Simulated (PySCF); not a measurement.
Gas-phase reaction: 4 SnF₃ + 2 SnCl₃ → 3 SnF₄ + 3 SnCl₂

Energies from PySCF, thermal terms from the rigid-rotor harmonic-oscillator model, ideal gas at 1 bar. † marks an energy on the PBE0/def2-TZVP geometry and frequencies; other levels use their own. MP2 freezes the core. Open shells (unrestricted): SnF₃ (multiplicity 2), SnCl₃ (multiplicity 2); the rest are closed-shell singlets. B3LYP is the form with VWN-RPA correlation. Sn: scalar-relativistic def2 core potential, no spin-orbit coupling. SnF₃, SnCl₃: computed as isolated molecules; such fragments, hydroxides, amides, oligomers or adducts are transient or little studied in the gas. MP2 isn't extrapolated to the basis-set limit.

```csv
level,"ΔH°(298 K), kJ"
B3LYP/def2-TZVP†,-462
BLYP/def2-TZVP†,-429
HF/def2-TZVP†,…
M06-2X/def2-TZVP†,-420
MP2/def2-SVP†,…
MP2/def2-TZVPP†,-559
PBE0/def2-SVP†,…
PBE0/def2-TZVP,-453
r2SCAN/def2-TZVP†,-417
LDA/def2-TZVP†,…
ωB97X-V/def2-TZVP†,-496
```

Question: Some entries are withheld; supply them.

Answer: 
- HF/def2-TZVP†, ΔH°(298 K), kJ: -380
- MP2/def2-SVP†, ΔH°(298 K), kJ: -483
- PBE0/def2-SVP†, ΔH°(298 K), kJ: -440
- LDA/def2-TZVP†, ΔH°(298 K), kJ: -452
